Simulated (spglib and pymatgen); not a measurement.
## LiLuF$_{4}$: a form to analyse

Space group C2/c (No. 15); a = 7.103 Å, b = 10.374 Å, c = 5.040 Å, α = 90.00°, β = 134.32°, γ = 90.00°

| atom | site | symmetry | x | y | z |
|---|---|---|---|---|---|
| Li | 4e | 2 | 0.0000 | 0.1199 | 0.7500 |
| Lu | 4e | 2 | 0.0000 | 0.3741 | 0.2500 |
| F | 8f | 1 | 0.3350 | 0.2941 | 0.3679 |
| F | 8f | 1 | 0.2834 | 0.0432 | 0.2056 |

Task: List the strongest reflections for neutron radiation (λ = 1.5401 Å).

Result: Simulated powder pattern, neutron, λ = 1.5401 Å (kinematic, ideal powder, no thermal factors, coherent scattering alone; the 30 strongest lines at most, above 1 %, up to 2θ = 90°):

```
2θ (°)  d (Å)  I/Imax (%)             hkl
------  -----  ----------  --------------
19.43   4.564          71           (110)
19.56   4.533          72        (-1 1 1)
35.59   2.520          29        (-2 0 2)
40.62   2.219          95        (-1 1 2)
40.91   2.204         100        (-3 1 1)
42.91   2.105          96           (041)
43.14   2.094          89        (-2 4 1)
47.27   1.921          36           (150)
47.33   1.919          33        (-1 5 1)
47.68   1.905          54           (131)
48.30   1.882          55        (-3 3 2)
50.21   1.815          38           (240)
50.44   1.807          40        (-2 4 2)
50.57   1.803          30           (002)
51.40   1.776          31        (-4 0 2)
59.99   1.540          28           (221)
60.83   1.521          66           (330)
60.96   1.518          25        (-4 2 3)
61.28   1.511          64        (-3 3 3)
66.83   1.398          33        (-1 1 3)
67.64   1.383          32        (-5 1 2)
77.70   1.228          30           (311)
78.26   1.220          28           (081)
78.42   1.218          34        (-2 8 1)
79.03   1.210          34        (-5 1 4)
82.37   1.169          42  (152)+(-4 6 3)
83.57   1.156          37        (-5 5 3)
83.80   1.153          27        (-2 8 2)
87.39   1.115          36           (222)
89.21   1.097          29        (-6 2 4)
```

Structure: Materials Project mp-561430, relaxed with DFT. Analysis: spglib and pymatgen, 0.01 Å.
